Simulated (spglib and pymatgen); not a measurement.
```cif
data_Cl8Sn4
_chemical_formula_sum 'Sn4 Cl8'
_space_group_name_H-M_alt 'Pnma'
_space_group_IT_number 62
_space_group_name_Hall '-P 2ac 2n'
_cell_length_a 8.06363
_cell_length_b 4.28954
_cell_length_c 9.62264
_cell_angle_alpha 90.000
_cell_angle_beta 90.000
_cell_angle_gamma 90.000
loop_
_space_group_symop_operation_xyz
  'x, y, z'
  '-x, -y, -z'
  '-x+1/2, -y, z+1/2'
  'x+1/2, y, -z+1/2'
  'x+1/2, -y+1/2, -z+1/2'
  '-x+1/2, y+1/2, z+1/2'
  '-x, y+1/2, -z'
  'x, -y+1/2, z'
loop_
_atom_site_label
_atom_site_type_symbol
_atom_site_symmetry_multiplicity
_atom_site_Wyckoff_symbol
_atom_site_fract_x
_atom_site_fract_y
_atom_site_fract_z
_atom_site_occupancy
Sn1 Sn 4 c 0.22661 0.25000 0.43740 1
Cl1 Cl 4 c 0.02205 0.25000 0.64729 1
Cl2 Cl 4 c 0.14445 0.25000 0.07851 1
```

Problem. Which lines does a powder of this crystal give with Co Kα radiation (λ = 1.79026 Å)?

Solution. Simulated powder pattern, Co Kα, λ = 1.79026 Å (kinematic, ideal powder, no thermal factors, no anomalous dispersion; the 30 strongest lines at most, above 1 %, up to 2θ = 90°):

| 2θ (°) | d (Å) | I/Imax (%) | hkl |
|---|---|---|---|
| 16.66 | 6.180 | 8.7 | (101) |
| 21.44 | 4.811 | 66 | (002) |
| 25.02 | 4.132 | 29 | (102) |
| 25.66 | 4.032 | 36 | (200) |
| 26.41 | 3.918 | 9.8 | (011) |
| 29.43 | 3.524 | 100 | (111) |
| 33.68 | 3.090 | 44 | (202) |
| 35.01 | 2.976 | 15 | (112) |
| 35.48 | 2.938 | 27 | (210) |
| 37.15 | 2.810 | 42 | (211) |
| 40.79 | 2.569 | 51 | (013) |
| 41.78 | 2.510 | 11 | (203) |
| 41.83 | 2.507 | 8.8 | (212) |
| 44.85 | 2.347 | 23 | (302) |
| 45.70 | 2.305 | 19 | (104) |
| 47.64 | 2.216 | 40 | (311) |
| 48.81 | 2.166 | 54 | (213) |
| 49.34 | 2.145 | 29 | (020) |
| 54.38 | 1.959 | 11 | (022) |
| 56.10 | 1.904 | 7.4 | (122) |
| 56.42 | 1.894 | 9.1 | (220) |
| 59.92 | 1.793 | 12 | (304)+(411) |
| 61.06 | 1.762 | 16 | (222) |
| 61.30 | 1.756 | 23 | (015) |
| 67.56 | 1.610 | 8.2 | (215) |
| 68.86 | 1.583 | 12 | (322) |
| 69.51 | 1.570 | 11 | (124) |
| 73.77 | 1.491 | 15 | (511) |
| 81.20 | 1.375 | 10 | (324) |
| 85.07 | 1.324 | 7.4 | (415) |

Structure: Materials Project mp-569152, relaxed with DFT. By spglib and pymatgen, symprec 0.01 Å.
